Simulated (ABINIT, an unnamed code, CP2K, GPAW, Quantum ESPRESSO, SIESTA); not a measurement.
## Code comparison for Y₃PbC (P1, 5 atoms in the cell)

Self-consistent single point.

```
CELL_PARAMETERS angstrom
      4.90953     0.00000     0.00000
      0.00000     4.90953     0.00000
      0.00000     0.00000     4.90953
ATOMIC_POSITIONS crystal
  Y  0.49176 0.99014 0.50604
  Y  0.00064 0.49111 0.49220
  Y  0.50559 0.50635 0.99888
  Pb 0.99568 0.00249 0.00444
  C  0.50633 0.50992 0.49844
```

All programs got the same cell, k-point mesh and kind of occupations (in the unnamed code's words: kpoints.mp_grid.grid = 4 4 4; scf.occupations.method = gaussian; scf.occupations.width = 0.05 eV); potentials, basis and cutoffs are each program's usual ones.

| code | model | pressure (GPa) | largest force (eV/Å) | k-points | cutoff |
|---|---|---|---|---|---|
| CP2K | PBEsol, GPW, DZVP-MOLOPT-PBE-GTH basis, GTH-PBE potentials (POTENTIAL_UZH) | -0.87 | 0.695 | 36 | grid 500 Ry |
| GPAW | PBEsol, GPAW PAW datasets PBEsol (made by gpaw-setup) | – | 0.665 | 36 | 900 eV |
| Quantum ESPRESSO | PBEsol, GBRV 1.5 ultrasoft (PBESOL) pseudopotentials | -2.49 | 0.672 | 36 | 40 Ry |
| ABINIT | PBEsol, norm-conserving pseudopotentials (PseudoDojo nc-sr-04 PBEsol standard) | -2.33 | 0.675 | 36 | 41 Ha |
| SIESTA | GGA PBEsol, numerical atomic orbitals TZP, PseudoDojo PBEsol standard norm-conserving potentials (rewritten from UPF to PSML) | -3.13 | 0.707 | 44 | grid 300 Ry |
| unnamed code | PBEsol, PAW files made with PBE | -2.39 | 0.670 | 36 | default |

Size of the force on each atom (eV/Å): Sizes of forces hide their directions.

```tsv
code	Y1	Y2	Y3	Pb4	C5
CP2K	0.695	0.285	0.312	0.140	0.546
GPAW	0.665	0.262	0.293	0.130	0.526
Quantum ESPRESSO	0.672	0.262	0.292	0.130	0.535
ABINIT	0.675	0.262	0.292	0.130	0.538
SIESTA	0.707	0.272	0.292	0.141	0.587
unnamed code	0.670	0.263	0.292	0.130	0.533
```

A dash marks a value that a program does not give, or that is left out as unsure.

The spread over the programs that give each value: pressure within 2.26 GPa; largest force within 0.042 eV/Å.

The starting cell comes from a database of computed structures (which also holds hypothetical and non-ambient phases and stackings), without a prior relaxation at this level. Its atoms were displaced at random from the sites of space group no. 221. On the unnamed code's run: Spin-orbit coupling is off.

Q: Why do the programs differ, and what cannot be compared?

A: Differences of this kind can come from the potentials, where these differ, and from what each basis and cutoff leave unconverged. The valence holds different numbers of electrons (CP2K 41, GPAW 51, Quantum ESPRESSO 51, ABINIT 51, SIESTA 51, the unnamed code 51). The zero of total energies and Fermi levels follows the potentials and each program's conventions, so they are not compared here. CP2K and SIESTA use small atom-centred bases, whose incompleteness enters pressures, forces and empty levels differently from a plane-wave cutoff. The unnamed code's pressure is given at a fixed set of plane waves, as the other plane-wave codes print theirs; with its correction for the finite basis it is -2.36 GPa. The pressure of GPAW is left out: its cutoff lies under the one at which its stress was checked. The programs reduce the same mesh by symmetry to different extents, which changes the work and not the result. In the pressure, CP2K (by 1.53) lies more than 1 GPa from the median of the plane-wave programs.

Left out of this page: FLEUR (stopped by limits of time or memory).

Keys are those of the unnamed code.
